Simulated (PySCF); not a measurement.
Bonds broken one at a time in the series Ge Br-H. Gas-phase values, no solvent. Strings in code marks are SMILES.

The numbers are results of PBE-D3(BJ)/def2-TZVP // B3LYP-D3(BJ)/def2-SVP in PySCF 2.14.0, not measurements. 

```json
[
 {"species": "whole molecule (`[Br][GeH]([Br])[Br]`)", "dipole moment (D)": "1.10", "highest occupied spin orbital (eV)": "–"},
 {"species": "radical fragment (`[Br][GeH][Br]`)", "dipole moment (D)": "1.43", "highest occupied spin orbital (eV)": "-5.92"},
 {"species": "radical fragment (`[GeH2][Br]`)", "dipole moment (D)": "1.55", "highest occupied spin orbital (eV)": "-5.57"},
 {"species": "radical fragment (`[GeH3]`)", "dipole moment (D)": "0.06", "highest occupied spin orbital (eV)": "-5.25"}
]
```
